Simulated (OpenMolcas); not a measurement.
**Spin-orbit levels of Ni(OH)2(OH2)2**

Ni(OH)2(OH2)2, isolated, at a loosely converged GFN2-xTB geometry, the same for all spins.

```xyz
11

Ni     0.0000     0.0000     0.0000
O      0.5644     0.4933    -1.6818
H      0.9995     1.3279    -1.8577
O      0.6333    -0.6200     1.6200
H      0.8560    -1.5461     1.7319
O     -1.1037    -1.6608    -1.0575
H     -0.3971    -2.2929    -1.2331
H     -1.2064    -1.1444    -1.8682
O     -0.7516     1.7575     1.1847
H     -0.0705     2.4349     1.1226
H     -0.5819     1.2726     2.0071
```

Levels from SA-CASSCF(8,5) on the 3d orbitals, ANO-RCC-VDZP on Ni, O and ANO-RCC-VDZ on H, scalar-relativistic DKH2, RICD integrals (OpenMolcas 26.06), with spin-orbit coupling by RASSI and atomic mean-field integrals over 45 states.

```
E (cm⁻¹)  states       spin-free parts
--------  ------  --------------------
0.0            1  multiplicity 3 100 %
___            1  multiplicity 3 100 %
___            1  multiplicity 3 100 %
1720           1  multiplicity 3 100 %
1730           1  multiplicity 3 100 %
2220           1  multiplicity 3 100 %
2650           1  multiplicity 3 100 %
2670           1  multiplicity 3 100 %
3060           1  multiplicity 3 100 %
3340           1  multiplicity 3 100 %
3400           1  multiplicity 3 100 %
3640           1  multiplicity 3 100 %
4410           1  multiplicity 3 100 %
4830           1  multiplicity 3 100 %
```

Problem. Some entries are withheld; supply them.

Solution. 
- row 3, E (cm⁻¹): 147
- row 2, E (cm⁻¹): 93.6

No ligand orbital and no second metal shell is active in the minimal space. All energies are vertical, at one fixed geometry that need not be a minimum. CASSCF on this space leaves out dynamic correlation. The species was generated by rule and need not be a known compound.
